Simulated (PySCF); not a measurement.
Gas-phase reaction: 6 HBO2 + 2 B = 2 B(OH)3 + 3 B2O2

Energies from PySCF (xtb for GFN2), thermal terms from the rigid-rotor harmonic-oscillator model, ideal gas at 1 bar. † marks an energy on the PBE0/def2-TZVP geometry and frequencies; other levels use their own. CCSD(T) freezes the core. 6-31G* has spherical d functions here. Open shells (unrestricted): B (multiplicity 2); the rest are closed-shell singlets. GFN2 has no spin-polarisation term. Spin-orbit splitting is ignored; it lowers the true energy and changes the entropy of B. B3LYP is the form with VWN-RPA correlation. CCSD(T) isn't extrapolated to the basis-set limit. Warning, large T1 diagnostic: B2O2 (CCSD(T)/def2-TZVPP†).

PBE0/def2-TZVP gives ΔH°(298 K) = -1235 kJ.

Q: What do B3LYP/6-31G*, GFN2-xTB, CCSD(T)/def2-TZVPP† give?

A: B3LYP/6-31G*: -1256 kJ; GFN2-xTB: -1502 kJ; CCSD(T)/def2-TZVPP†: -1209 kJ. For scale, ΔH°(298 K) is -1235 kJ at this level, -1229 kJ at ωB97M-V/def2-TZVP†, and runs from -1502 to -983 kJ over the 20 levels computed († marks an energy on the PBE0/def2-TZVP geometry).
